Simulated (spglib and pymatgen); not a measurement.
Simulated powder pattern, Cu Kα1, λ = 1.54056 Å (kinematic, ideal powder, no thermal factors, no anomalous dispersion; the 14 strongest lines at most, above 1 %, up to 2θ = 90°):

```tsv
2θ (°)	I/Imax (%)
20.50	82
22.03	38
23.14	29
26.07	100
27.80	24
29.74	18
32.11	18
35.72	25
35.94	28
36.96	45
37.58	19
43.60	20
44.55	17
60.22	15
```

Q: To which candidate does the pattern belong?
A. FePO4, P3₁21 (No. 152), a = b = 5.0492 Å, c = 11.2724 Å, α = β = 90.00°, γ = 120.00°
B. Co3(PO4)2, P2₁/c (No. 14), a = 5.0377 Å, b = 8.3313 Å, c = 8.7174 Å, α = γ = 90.00°, β = 120.78°
C. Sm2Co12P7, P-6 (No. 174), a = b = 9.0744 Å, c = 3.6233 Å, α = β = 90.00°, γ = 120.00°
D. LaCo5P3, Cmcm (No. 63), a = 3.6222 Å, b = 11.4912 Å, c = 11.3150 Å, α = β = γ = 90.00°

A: B, Co3(PO4)2, P2₁/c (No. 14), a = 5.0377 Å, b = 8.3313 Å, c = 8.7174 Å, α = γ = 90.00°, β = 120.78°

Other candidates: FePO4, DFT-relaxed, Materials Project mp-19109; LaCo5P3, DFT-relaxed, Materials Project mp-9552; Sm2Co12P7, DFT-relaxed, Materials Project mp-1005690.

Structure: Materials Project mp-19264, relaxed with DFT. By spglib and pymatgen, symprec 0.01 Å.
